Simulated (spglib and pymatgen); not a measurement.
Simulated powder pattern, Cu Kα, λ = 1.54184 Å (kinematic, ideal powder, no thermal factors, no anomalous dispersion; the 14 strongest lines at most, above 1 %, up to 2θ = 90°):

```
2θ (°)  I/Imax (%)
------  ----------
40.99          100
41.10           50
41.12           49
43.66           92
55.26           17
63.28           13
63.63           13
72.93           13
72.96           13
78.28           12
78.29           12
78.51           12
78.53           12
88.89          7.7
```

Q: Which structure gives this pattern?
A. VH2, Fm-3m (No. 225), a = b = c = 4.1952 Å, α = β = γ = 90.00°
B. V3Ge, Pm-3n (No. 223), a = b = c = 4.7402 Å, α = β = γ = 90.00°
C. VN, P-6m2 (No. 187), a = b = 2.7339 Å, c = 2.6414 Å, α = β = 90.00°, γ = 120.00°
D. V2H, C2/m (No. 12), a = 4.4269 Å, b = 2.9391 Å, c = 4.4290 Å, α = γ = 90.00°, β = 97.32°

A: D, V2H, C2/m (No. 12), a = 4.4269 Å, b = 2.9391 Å, c = 4.4290 Å, α = γ = 90.00°, β = 97.32°

Other candidates: VN, DFT-relaxed, Materials Project mp-1018027; VH2, DFT-relaxed, Materials Project mp-24728; V3Ge, DFT-relaxed, Materials Project mp-1221.

Coordinates from mp-642644 of the Materials Project (computed, not measured). By spglib and pymatgen, symprec 0.01 Å.
